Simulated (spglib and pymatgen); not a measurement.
Space group I4/mmm (No. 139); a = b = 4.0642 Å, c = 12.6371 Å, α = β = γ = 90.00°

```json
[
 {"atom": "Sr", "site": "4e", "symmetry": "4mm", "x": "0.0000", "y": "0.0000", "z": "0.3538"},
 {"atom": "Sn", "site": "2a", "symmetry": "4/mmm", "x": "0.0000", "y": "0.0000", "z": "0.0000"},
 {"atom": "O", "site": "4e", "symmetry": "4mm", "x": "0.0000", "y": "0.0000", "z": "0.1634"},
 {"atom": "O", "site": "4c", "symmetry": "mmm.", "x": "0.0000", "y": "0.5000", "z": "0.0000"}
]
```

All Sr atoms are moved by 0.15 Å along [010], the rest is kept.

Which space group has the crystal after this change?

Orthorhombic, point group mm2 (order 4, from 16), Pearson symbol oI14. Sites in one of the equivalent settings:

Space group Imm2 (No. 44); a = 4.0642 Å, b = 12.6371 Å, c = 4.0642 Å, α = 90.00°, β = 90.00°, γ = 90.00°

```json
[
 {"atom": "Sr", "site": "4d", "symmetry": "m..", "x": "0.0000", "y": "0.3538", "z": "0.0369"},
 {"atom": "Sn", "site": "2a", "symmetry": "mm2", "x": "0.0000", "y": "0.0000", "z": "0.0000"},
 {"atom": "O", "site": "4d", "symmetry": "m..", "x": "0.0000", "y": "0.1634", "z": "0.0000"},
 {"atom": "O", "site": "2a", "symmetry": "mm2", "x": "0.0000", "y": "0.0000", "z": "0.5000"},
 {"atom": "O", "site": "2b", "symmetry": "mm2", "x": "0.5000", "y": "0.0000", "z": "0.0000"}
]
```

Coordinates from mp-3376 of the Materials Project (computed, not measured). Worked out with spglib and pymatgen to 0.01 Å.
